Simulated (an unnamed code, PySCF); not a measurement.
Reaction (SMILES): CC(=O)[O-] -> [CH2-]OC=O
Each molecule is optimised on its own at B3LYP-D3(BJ)/def2-TZVP (unnamed code), one conformer each, not searched for the lowest.

Property: isomerisation energy (0 K, with B3LYP-D3(BJ) harmonic zero-point energies from PySCF), in kcal/mol. Cores are frozen in the correlated levels unless marked. No spin-orbit coupling. No relativistic terms. Anions need diffuse functions: aug- sets have them; def2-D sets add few; the other sets have none. CBS marks a two-point X^-3 extrapolation of the correlation energy; Hartree-Fock from the larger set. [CCSD(T)-MP2]/basis is that difference in the basis named.

RI-MP2/CBS(aug-cc-pVTZ,aug-cc-pVQZ)+[CCSD(T)-MP2]/aug-cc-pVTZ (unnamed code) gives 67.9 kcal/mol.

Question: Another calculation gave 71.1 kcal/mol. Which level was it?
(A) PBE-QIDH/def2-TZVPD (unnamed code)
(B) revPBE/def2-TZVPD (unnamed code)
(C) B2PLYP/def2-TZVPD (unnamed code)

Answer: A, PBE-QIDH/def2-TZVPD (unnamed code). The others give 68.1 (B2PLYP), 64.8 (revPBE) kcal/mol.
